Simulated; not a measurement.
Subject: the energy of configuration A over configuration B. The value is E(A) − E(B).

Cell A: a slab of TaN (rock salt, Fm-3m) cut along (111), 37 atoms, hexagonal cell of 9.37 Å (76.0 Å²), symmetry P3m1 within 0.02 Å, 4.5 Å thick under 17 Å of vacuum, in-plane vectors held at the crystal's; planes from bottom to top: Ta9 | N9 | Ta9 | N9 | W, its two faces unlike (dipole correction applied); added, foreign or displaced atoms, above the top plane: W bound to 3 N at 1.96 Å; spin state with PBE: run without spin, k-point mesh 3×3×1.
```xyz
37
Lattice="9.3704 0.0000 0.0000 -4.6852 8.1150 0.0000 0.0000 0.0000 21.2964" Properties=species:S:1:pos:R:3 pbc="T T T"
Ta     0.0023     1.8047     8.0515
N     -0.0332    -0.0015     9.3200
Ta     1.5617     0.8702    10.5244
N     -0.0332     1.7841    11.8326
Ta    -1.5860     4.5224     8.0454
N     -1.5796     2.6770     9.3200
Ta    -0.0272     3.6224    10.5244
N     -1.5548     4.5043    11.5932
Ta    -3.1235     7.1853     8.0454
N     -3.1235     5.4100     9.3283
Ta    -1.5660     6.3092    10.6864
N     -3.1235     7.2213    11.5932
Ta     3.1212     1.8047     8.0515
N      3.1566    -0.0015     9.3200
Ta     4.6312     0.9328    10.7947
N      3.1567     1.7841    11.8326
Ta     1.5617     4.5057     8.0515
N      1.5617     2.7050     9.2486
Ta     3.1507     3.6224    10.5244
N      1.5617     4.5467    11.8326
Ta     0.0015     7.2142     8.0926
N      0.0153     5.4395     9.3200
Ta     1.5617     6.2494    10.7947
N     -0.0088     7.2083    11.6278
Ta     6.2469     1.8015     8.0926
N      6.2469     0.0000     9.3959
Ta     7.8626     0.9328    10.7947
N      6.2469     1.8135    11.6278
Ta     4.7095     4.5224     8.0454
N      4.7031     2.6770     9.3200
Ta     6.2469     3.6116    10.6864
N      4.6783     4.5043    11.5932
Ta     3.1219     7.2142     8.0926
N      3.1082     5.4395     9.3200
Ta     4.6894     6.3092    10.6864
N      3.1322     7.2083    11.6278
W      1.5617     2.7050    12.5157
```

Cell B: a slab of TaN (rock salt, Fm-3m) cut along (111), 37 atoms, hexagonal cell of 9.37 Å (76.0 Å²), symmetry P3m1 within 0.02 Å, 4.6 Å thick under 17 Å of vacuum, in-plane vectors held at the crystal's; planes from bottom to top: Ta9 | N9 | Ta | Ta8 | N9 | W, its two faces unlike (dipole correction applied); added, foreign or displaced atoms, above the top plane: W bound to 3 N at 1.91 Å; partly filled levels (a metallic host or states in the gap) with PBE; spin state with PBE: run without spin, k-point mesh 3×3×1.
```
CELL_PARAMETERS angstrom
      9.37038     0.00000     0.00000
     -4.68519     8.11498     0.00000
      0.00000     0.00000    21.46832
ATOMIC_POSITIONS crystal
  Ta 0.11032 0.22183 0.37793
  N  0.99778 0.00222 0.43741
  Ta 0.22075 0.10734 0.49555
  N  0.11507 0.22420 0.54209
  Ta 0.10815 0.54963 0.38002
  N  0.99778 0.32889 0.43741
  Ta 0.22075 0.44674 0.49555
  N  0.11080 0.55493 0.54251
  Ta 0.10815 0.89185 0.38002
  N  0.00626 0.66980 0.43557
  Ta 0.22222 0.77778 0.50203
  N  0.11080 0.88920 0.54251
  Ta 0.44163 0.21659 0.37418
  N  0.33020 0.99374 0.43557
  Ta 0.55326 0.10734 0.49555
  N  0.45050 0.23432 0.54929
  Ta 0.44163 0.55837 0.37418
  N  0.32686 0.33010 0.42912
  Ta 0.55556 0.44444 0.47368
  N  0.45050 0.54950 0.54929
  Ta 0.45037 0.89185 0.38002
  N  0.33020 0.66980 0.43557
  Ta 0.55326 0.77925 0.49555
  N  0.44507 0.88920 0.54251
  Ta 0.77817 0.22183 0.37793
  N  0.67111 0.00222 0.43741
  Ta 0.88889 0.11111 0.50711
  N  0.77580 0.22420 0.54209
  Ta 0.78341 0.55837 0.37418
  N  0.66990 0.33010 0.42912
  Ta 0.89266 0.44674 0.49555
  N  0.76568 0.54950 0.54929
  Ta 0.77817 0.88968 0.37793
  N  0.66990 0.67314 0.42912
  Ta 0.89266 0.77925 0.49555
  N  0.77580 0.88493 0.54209
  W  0.55556 0.44444 0.58940
```

Computed with an electronic-structure code (plane waves, PAW), the program's default PAW set, cutoff 420 eV, 500 eV for r2SCAN. The structures are at rest with PBE, within the held lattices; other levels are single points on them. HSE06 runs on coarser k-point meshes, mended by the PBE difference between the two meshes. Neutral cells; Fermi-Dirac smearing of at most 0.05 eV in the solids, energies taken to zero width. The lattices are those relaxed with PBE, so at other levels the solids can be strained, which adds to the spread. Larger cells are relaxed from a start prepared with the learned potential CHGNet, on a coarser mesh till forces fall under 0.03 eV/Å, which some starts already meet. A dispersion term (D3(BJ), or D4 for r2SCAN) was computed beside these levels and is taken off wherever the name lacks it. No zero-point or thermal terms. No structure search was made; lower ones may exist. The runs are scalar-relativistic, without spin-orbit coupling. The d electrons get no Hubbard U. Values are for these cell sizes. Cell A has symmetry P3m1 within 0.02 Å and got no random move, so less symmetric positions, which may lie lower, weren't tried. Cell B has symmetry P3m1 within 0.02 Å and got no random move, so less symmetric positions, which may lie lower, weren't tried.

### Question
Give the value at the level PBE.

### Answer
-1.87 eV for A less B, so A lies lower.

### Question
How does the value move with the functional?

### Answer
| Functional | value (eV) | less PBE |
|---|---|---|
| r2SCAN | -2.05 | -0.18 |
| HSE06 | -2.20 | -0.33 |

The levels shown span 0.33 eV, from HSE06 (-2.20) to PBE (-1.87).

The program is a code for electronic structure.
